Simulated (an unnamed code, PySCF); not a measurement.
System: AlF, net charge 1, doublet state. 
Geometry from a B3LYP-D3(BJ)/def2-TZVP (unnamed code) optimisation:
```
Al
F 1 1.6083
```
Charge +1, spin multiplicity 2.

Total electronic energies in hartree. Correlated levels leave the core frozen unless marked. UHF or UKS for open shells. Spin-orbit coupling is left out. No relativistic terms. CBS marks a two-point X^-3 extrapolation of the correlation energy; Hartree-Fock from the larger set (for Q and 5 zeta extrapolated as (X+1)exp(-9√X)). The bracket is a focal-point correction in the basis named.

| level | program | energy (Eh) |
|---|---|---|
| RI-HF/cc-pV(T+d)Z | unnamed code | -341.15862 |
| M06-L/def2-TZVPD | PySCF | -342.00612 |
| BHLYP-D4/def2-TZVPD | unnamed code + dftd4 | ? |
| B2PLYP/def2-TZVPD | unnamed code | -341.87228 |
| SCS-MP2/STO-3G | unnamed code | -336.92404 |
| SCS-MP2/cc-pVTZ | unnamed code | -341.42999 |
| SCS-MP2/cc-pwCVTZ | unnamed code | -341.44255 |
| CCSD/cc-pV(5+d)Z | unnamed code | -341.48965 |
| CCSD(T)/STO-3G | unnamed code | -336.94198 |
| CCSD(T)/6-31G* | unnamed code | -341.29767 |
| CCSD(T)/cc-pwCVTZ | unnamed code | -341.45865 |
| CCSD(T)/aug-cc-pV(Q+d)Z | unnamed code | -341.49182 |
| RI-MP2/CBS(cc-pV(T+d)Z,cc-pV(Q+d)Z)+[CCSD(T)-MP2]/cc-pV(T+d)Z | unnamed code | -341.5066 |
| CCSD(T)/CBS(def2-TZVPP,def2-QZVPP) | unnamed code | -341.5081 |
| CCSD(T)/CBS(cc-pV(Q+d)Z,cc-pV(5+d)Z) | unnamed code | -341.5111 |

Problem. Complete the blanks.

Solution. 
- BHLYP-D4/def2-TZVPD, energy (Eh): -342.00457
